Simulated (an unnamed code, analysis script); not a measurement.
# Free-standing triangular Cr monolayer, spacing 3.072 Å: a spin model from a few spirals

Solve by hand for the leading couplings of a free-standing triangular Cr monolayer, spacing 3.072 Å from a few spiral energies, and test them on the rest.

Method: PBE, PAW set soft_1, in the unnamed code.

### 1. The structure

The cell holds 1 atom: 1 Cr. Cell: a = 3.072 Å, b = 3.072 Å, c = 14.000 Å, α = 90.0°, β = 90.0°, γ = 120.0°. An idealised lattice of chosen spacing, in vacuum. Vacuum lies along c.

### 2. One of the runs

input.yaml reads:

```yaml
crystal:
  lattice:
    - [3.072, 0.0, 0.0]
    - [-1.536, 2.66043, 0.0]
    - [0.0, 0.0, 14.0]
  atoms:
    - { symbol: Cr, position: [0.0, 0.0, 0.5], spin: 4.22, spin_axis: [1.0, 0.0, 0.0] }
kpoints:
  mp_grid: { grid: [24, 24, 1] }
hamiltonian:
  xc: pbe
  pseudopotentials: { kind: paw, paw: { folder: soft_1 } }
scf:
  occupations: { method: fermi_dirac, width: 0.1 }
  max_iter: 120
  convergence: { dr2_threshold: 1.0e-08 }
  lower_state_search: "off"
basis:
  ecutwfc: 420.0
magnetization:
  noncollinear: true
  spin_spiral: { q: [0.41666667, 0.16666667, 0.0] }
checkpoint:
  read: start
```

The run is started by

```
$ dft run input.yaml --threads 1 --pin off --max-ram 2048MiB --backend cpu --events-out ev --progress --plain --runs-dir out
```

Numbers of over 12 decimals in the logs are rounded to 6 here.

What it wrote:

```text
Warning: checkpoint.read: spin treatment differs: saved collinear, current noncollinear; the saved charge density seeds this run and the saved magnetisation is carried along the axis that this deck's starting moments share; the saved density holds an absolute magnetisation of 4.8e0 μB; saved orbitals and DFT+U occupations are not carried; the saved PAW projector densities are carried along that axis
[...]
E_nonlocal   = 52.335094
  E_hartree    = 2639.150536
  E_xc         = -110.987096
  E_vxc        = -140.750932  (∫ρ·V_xc dr)
  E_paw        = -1227.112143  (= ΣΔE_a)
  E_vpaw       = -283.061395  (= ΣTr[D̂ρ^β])
  E_aug_tail   = 0.000864  (compensation charges beyond the density's cutoff)
  E_ewald      = 595.910727
  E_smearing   = -0.024575  (= −TS)
  E_closure    = -0.000000  (closes the sum)
  Σ components = -3375.459123   (vs F -3375.459123, Δ=0.00e0)
[key lines of the parts left out:]
SCF converged after 8 iterations
Magnetization: |M| = 3.9509 μB,  M = (+3.9509, -0.0000, +0.0000) μB
Free energy (F): -3375.459123 eV
Fermi energy:    -1.551960 eV
```

It took 2.6 min on 1 thread of Arm Neoverse V1, shared host; peak memory 1.5 GiB.

### 3. The energies

All runs are this input with another q; energies count from q = 0, for the one Cr atom of the cell, with the moments at 90° to the axis. The moment in the atom's sphere stays within 3 % of 4.22 μB.

| q (reciprocal lattice) | E(q) − E(0) (meV) |
| --- | --- |
| (0.167, 0, 0) | -47.79 |
| (0.333, 0, 0) | -188.32 |
| (0.5, 0, 0) | ? |
| (0.417, 0.167, 0) | -295.26 |
| (0.333, 0.333, 0) | -311.76 |
| (0.25, 0.25, 0) | -268.46 |
| (0.083, 0.083, 0) | -36.74 |

Wanted: the energy at q = (0.5, 0, 0).

### 4. The model

With E = −Σ J_ij e_i·e_j over ordered pairs of unit vectors, a spiral of cone angle θ has e_i·e_j = cos²θ + sin²θ cos(2π q·n) for atoms a lattice vector n apart. So E(q) − E(0) = sin²θ Σ_shells J_s c_s(q), with c_s(q) = Σ_n [1 − cos(2π q·n)] over the vectors of shell s; here sin²θ = 1.

The nearest 2 shells of Cr: 6 atoms at 3.07 Å and 6 atoms at 5.32 Å.

| q | c_1 | c_2 |
| --- | --- | --- |
| (0.167, 0, 0) | 2 | 5 |
| (0.333, 0, 0) | 6 | 9 |
| (0.5, 0, 0) | 8 | 8 |
| (0.417, 0.167, 0) | 8.464 | 4 |
| (0.333, 0.333, 0) | 9 | 0 |
| (0.25, 0.25, 0) | 8 | 4 |
| (0.083, 0.083, 0) | 1.536 | 4 |

### 5. Solving for the couplings

2 wavevectors fix 2 couplings:

- 6 J_1 + 9 J_2 = -188.32 meV, at q = (0.333, 0, 0)
- 8 J_1 + 4 J_2 = -268.46 meV, at q = (0.25, 0.25, 0)

The solution is J_1 = -34.6 meV and J_2 = 2.17 meV. The other points test it:

| q | from the model (meV) | computed (meV) |
| --- | --- | --- |
| (0.167, 0, 0) | -58.43 | -47.79 |
| (0.417, 0.167, 0) | -284.54 | -295.26 |
| (0.333, 0.333, 0) | -311.79 | -311.76 |
| (0.083, 0.083, 0) | -44.52 | -36.74 |

At the withheld point, 8 × (-34.6) + 8 × (2.17) = -260 meV.

### 6. An ordering temperature

In mean field, classical unit spins order at k_BT = (2/3) J(q*), where J(q) = J(0) − Σ J_s c_s(q) and q* makes it largest. Here J(0) = 6 × (-34.6) + 6 × (2.17) = -195 meV. On a grid of twelfths the sum Σ J_s c_s is lowest, -312 meV, at q* = (0.333, 0.333, 0) (or a point equivalent to it), so J(q*) = 117.0 meV. T = 2 × 117.0 / (3 × 0.08617) = 905 K.

### 7. Outcome

```yaml
predicted_at_the_withheld_point: -260 meV
computed_there: -279 meV
j_1: -34.6 meV
j_2: 2.17 meV
mean_field_temperature_by_hand: 905 K
```

What this shows: The model predicts -260 meV at the withheld point, and the run gave -279 meV, a miss of 6.1 % of the energy range. The points that fix the couplings were chosen among well-conditioned sets, weighing the miss at the visible test points against simple coefficients; there 2 shells miss by up to 11 meV, 3.4 % of the range. A least-squares fit of 4 shells to the points with a result, r.m.s. miss 0.91 meV, gives J_1 = -37.2 and J_2 = 2.22 meV and 909 K. In a sheet or chain isotropic couplings give no order above 0 K, so this temperature is only a scale. No spin–orbit coupling is included. Energies are free energies at a smearing of 0.1 eV, and with partly filled levels differences shift, at times strongly, as the smearing goes to zero. The cell was taken as built, with atoms unrelaxed. In doubt: the program's search for lower states was switched off, so a lower magnetic state than those reached may exist.

[Logs and program files are shortened in this print: banners, set-up blocks, solver, clock and traceback lines can be left out without a mark of their own.]

[Logs are printed without paths, hosts, clocks, repeated set-up lines and the standing remarks that a program may print on its own settings, such as how far it seeks lower states.]

[Hosts, paths, dates, database ids (printed as entryN), source tags and the programs' standing remarks are cut or masked in the printed files.]
